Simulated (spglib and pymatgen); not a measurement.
Film: AlPt3, P4/mbm (No. 127), a = b = 5.4824 Å, c = 7.8565 Å, α = β = γ = 90.00°.

Substrate: Pt, Fm-3m (No. 225), a = b = c = 3.9432 Å, α = β = γ = 90.00°; face (001).

Question: Find a small coincidence cell for low-index faces of AlPt3 on Pt (001), and its misfit.

Answer: One answer among several that fit: lattice matching after Zur and McGill, cells up to 250 Å², about 3 % in length and 1 % in angle, strain as put on the film; geometry alone, chemistry at the interface ignored.

| film face | film meshes | substrate meshes | area (Å²) | side 1 (Å) | side 2 (Å) | angle (°) | strain 1 (%) | strain 2 (%) |
|---|---|---|---|---|---|---|---|---|
| (001) | 1 | 4 | 31.1 | 5.58 | 5.58 | 90.0 | +1.7 | +1.7 |
| (100) | 4 | 22 | 171.0 | 5.58 | 30.67 | 90.0 | +1.7 | -2.4 |
| (110) | 1 | 8 | 62.2 | 7.89 | 7.89 | 90.0 | +1.7 | +0.4 |
| (101) | 2 | 14 | 108.8 | 5.58 | 19.52 | 90.0 | +1.7 | +1.9 |

Pt: Coordinates from mp-126 of the Materials Project (computed, not measured).

Structure: Materials Project mp-607111, relaxed with DFT. By spglib and pymatgen, symprec 0.01 Å.
